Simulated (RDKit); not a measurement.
Input file for RDKit: MMFF94 on C5H12 (SMILES CCC(C)C), a point of a torsion scan.

```python
from rdkit import Chem
from rdkit.Chem import AllChem, rdDetermineBonds

blocks = [
'''17

C     1.62730606    0.80994777    0.06031756
C     0.72211313    0.20886146    1.13021149
C    -0.60211704   -0.37808123    0.61042158
C    -0.43638773   -1.13833066   -0.70340387
C    -1.64834061    0.72318482    0.43302120
H     2.48997837    1.27752289    0.53071017
H     1.98830442    0.04635690   -0.62245647
H     1.10363413    1.57138740   -0.51325763
H     0.49342628    0.97005608    1.87879676
H     1.28050377   -0.58453565    1.63521245
H    -0.97340442   -1.07605967    1.36939971
H    -0.18804246   -0.46011649   -1.51468753
H    -1.36460284   -1.64575874   -0.95839398
H     0.34773914   -1.88817380   -0.62018741
H    -1.30795318    1.46091274   -0.29010510
H    -1.83947934    1.22982973    1.37663740
H    -2.58600482    0.30365185    0.07471716
''',
]
mol = None
for b in blocks:
    f = Chem.MolFromXYZBlock(b)
    rdDetermineBonds.DetermineBonds(f, charge=0)
    mol = f if mol is None else Chem.CombineMols(mol, f)
Chem.SanitizeMol(mol)
print(Chem.MolToSmiles(Chem.RemoveHs(mol)))
ff = AllChem.MMFFGetMoleculeForceField(mol, AllChem.MMFFGetMoleculeProperties(mol), nonBondedThresh=100.0, ignoreInterfragInteractions=False)
e = ff.CalcEnergy()
print(f'MMFF94 energy {e:.6f} kcal/mol')
```

The log:

```
CCC(C)C
MMFF94 energy 2.373397 kcal/mol
```

The run finished.

Cost: very roughly 0.04 core-seconds.
